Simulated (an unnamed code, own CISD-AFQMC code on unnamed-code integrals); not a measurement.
S2, SMILES `S=S` (lower triplet) (charge 0, multiplicity 3). The linear singlet lies higher and needs more than one determinant, so no gap is given.

Cartesian coordinates (Å):
```xyz
2

S      0.9518     0.0000     0.0000
S     -0.9518     0.0000     0.0000
```
Charge 0, spin multiplicity 3.

Frozen-core energies in cc-pVDZ from the unnamed code at a geometry from B3LYP-D3(BJ)/def2-TZVP; the HF reference has <S^2> = 2.03 and the T1 diagnostic is 0.014.

```
level  energy (Ha)
-----  -----------
HF      -795.06055
MP2     -795.29895
CCSD    -795.32092
```

Task: Estimate the energies of CCSD(T), CCSDT, CCSDT(Q), phaseless AFQMC, CISD trial (own CISD-AFQMC code on the unnamed code integrals; ±0.38 mHa) and CCSDTQ, and give each level's difference from CCSDTQ.

Result: 
```csv
level,energy (Ha),difference from CCSDTQ (mHa)
MP2,-795.29895,33.46
CCSD,-795.32092,11.49
CCSD(T),-795.33068,1.73
CCSDT,-795.33143,0.98
CCSDT(Q),-795.33244,-0.04
"phaseless AFQMC, CISD trial (own CISD-AFQMC code on the unnamed code integrals; ±0.38 mHa)",-795.33053,1.88
CCSDTQ,-795.33241,0.00
```
